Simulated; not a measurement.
Dissociation curve of GaN, triplet.

Computed with: ROMP2 = MP2 on ROHF/cc-pVDZ, cores with 3d frozen; ROCCSDT = CCSDT on ROHF/cc-pVDZ, cores with 3d frozen run with an electronic-structure code; MRCISD+Q = FIC MRCISD+Q on CASSCF(8,8)/cc-pVDZ, cores with 3d frozen; ROCCSD(T) = CCSD(T) on ROHF/cc-pVDZ, cores with 3d frozen; CASSCF(8,8)/cc-pVDZ.

Energies are in eV, each relative to the lowest point of its own curve near equilibrium.

```json
[
 {"R / Å": "1.93", "ROMP2": "[?]", "ROCCSDT": "0.063", "MRCISD+Q": "0.063", "ROCCSD(T)": "0.061", "CASSCF(8,8)": "0.060"},
 {"R / Å": "2.01", "ROMP2": "0.000", "ROCCSDT": "0.000", "MRCISD+Q": "0.000", "ROCCSD(T)": "0.000", "CASSCF(8,8)": "0.000"},
 {"R / Å": "2.08", "ROMP2": "[?]", "ROCCSDT": "0.007", "MRCISD+Q": "0.007", "ROCCSD(T)": "0.009", "CASSCF(8,8)": "0.010"},
 {"R / Å": "2.15", "ROMP2": "[?]", "ROCCSDT": "0.054", "MRCISD+Q": "0.055", "ROCCSD(T)": "0.058", "CASSCF(8,8)": "0.060"},
 {"R / Å": "2.32", "ROMP2": "[?]", "ROCCSDT": "0.264", "MRCISD+Q": "0.266", "ROCCSD(T)": "0.275", "CASSCF(8,8)": "0.275"},
 {"R / Å": "2.47", "ROMP2": "[?]", "ROCCSDT": "0.493", "MRCISD+Q": "0.495", "ROCCSD(T)": "0.511", "CASSCF(8,8)": "0.502"},
 {"R / Å": "2.80", "ROMP2": "[?]", "ROCCSDT": "0.947", "MRCISD+Q": "0.941", "ROCCSD(T)": "0.976", "CASSCF(8,8)": "0.903"},
 {"R / Å": "3.11", "ROMP2": "1.915", "ROCCSDT": "1.217", "MRCISD+Q": "1.195", "ROCCSD(T)": "1.238", "CASSCF(8,8)": "1.092"},
 {"R / Å": "3.38", "ROMP2": "—", "ROCCSDT": "—", "MRCISD+Q": "1.308", "ROCCSD(T)": "—", "CASSCF(8,8)": "1.163"}
]
```

Task: Complete the blanks.

Result: 
- 1.93, ROMP2: 0.045
- 2.08, ROMP2: 0.025
- 2.15, ROMP2: 0.093
- 2.32, ROMP2: 0.366
- 2.47, ROMP2: 0.668
- 2.80, ROMP2: 1.351

A dash means that the run gave no value there, or that the column was ended at a point which the program doubted or which failed a test of continuity chosen for this set; such a test can also cut sound points.

The scan ran from 1.49 to 7.52 Å; beyond the distances shown full CI changes its symmetry label. The T1 diagnostic of CCSD on the restricted reference of ROMP2, ROCCSDT, ROCCSD(T) exceeds 0.045 at 2.47 to 4.02 Å.
